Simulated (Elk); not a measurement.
Elk run on Pd (Fm-3m, 1 atom in the cell): self-consistent single point.

Computed with Elk with PBE, all-electron FP-LAPW, Elk's shipped species files, APW+lo basis with extra local orbitals.

The change in words: lattice scaled by 0.98; gmaxvr: 14 1/bohr → 6.5 1/bohr. Reference geometry:
```
CELL_PARAMETERS angstrom
      0.00000     1.95084     1.95084
      1.95084     0.00000     1.95084
      1.95084     1.95084     0.00000
ATOMIC_POSITIONS crystal
  Pd 0.00000 0.00000 0.00000
```

Reference input (self-consistent single point, DFT, PBE, all-electron FP-LAPW, Elk's shipped species files, APW+lo basis with extra local orbitals): xctype = 20; rgkmax = 8; stype = 3; swidth = 0.00367493 Ha; ngridk = 10 10 10; gmaxvr = 14 1/bohr; nxlo = 2; lorbcnd = true; rmtscf = 0.94; lmaxi = 3. This run's input differs from it in these lines:

```diff
@@ -10,3 +10,3 @@
 gmaxvr
-  14.0
+  6.5
 
@@ -31,5 +31,5 @@
 avec
-    0.0000000000    3.6865438643    3.6865438643
-    3.6865438643    0.0000000000    3.6865438643
-    3.6865438643    3.6865438643    0.0000000000
+    0.0000000000    3.6128124201    3.6128124201
+    3.6128124201    0.0000000000    3.6128124201
+    3.6128124201    3.6128124201    0.0000000000
```

The program printed (abridged):

```
│ Self-consistent loop started │
│ Loop number : 1 │
 total energy                :     -5039.25635141
│ Loop number : 2 │
 total energy                :     -5039.63644823
RMS change in Kohn-Sham potential (target) :   0.2204751262     (  0.1000000000E-05)
Absolute change in total energy (target)   :   0.3800968222     (  0.1000000000E-03)
│ Loop number : 3 │
 total energy                :     -5041.40777620
RMS change in Kohn-Sham potential (target) :   0.1808680599     (  0.1000000000E-05)
Absolute change in total energy (target)   :    1.866352169     (  0.1000000000E-03)
│ Loop number : 4 │
   [... lines left out ...]
Absolute change in total energy (target)   :   0.4740844270E-03 (  0.1000000000E-03)
│ Loop number : 15 │
 total energy                :     -5047.16640631
RMS change in Kohn-Sham potential (target) :   0.1935793716E-06 (  0.1000000000E-05)
Absolute change in total energy (target)   :   0.1310688949E-03 (  0.1000000000E-03)
│ Loop number : 16 │
 total energy                :     -5047.16641589
RMS change in Kohn-Sham potential (target) :   0.2632426262E-07 (  0.1000000000E-05)
Absolute change in total energy (target)   :   0.4234887274E-04 (  0.1000000000E-03)
Convergence targets achieved

│ Loop number : 17 │

Energies :
 Fermi                       :     0.341273576786
 total energy                :     -5047.16641616

Density of states at Fermi energy :    42.86172882
 (states/Hartree/unit cell)

Estimated indirect band gap :   0.1787760495E-02
 from k-point     30 to k-point     19
Estimated direct band gap   :   0.1427260286E-01
 at k-point     31

Charges :
 core                        :    28.00000000
 valence                     :    18.00000000
 interstitial                :    1.200382418
 muffin-tins (core leakage)
  species :    1 (Pd)
   atom    1                 :    44.79961758     (  0.1765521418E-07)
 total in muffin-tins        :    44.79961758
 total calculated charge     :    46.00890824
 total charge                :    46.00000000
 error                       :   0.8908238809E-02

│ Self-consistent loop stopped │
```

The run converged in 17 iterations. The count includes the last loop, which Elk runs after its targets are met. Against the reference run the free energy goes up by 69.7 meV/atom.

The starting cell has typed, rounded lattice constants, without a prior relaxation at this level. Its lattice was rescaled by up to half a per cent. For this run, on top of that: lattice scaled by 0.98. Spin polarisation is off. Values depend on the basis (sphere radii, cutoffs, local orbitals), which need not be converged. The log's line on a gap gives a spacing of levels on this mesh, which the program prints for metals too.
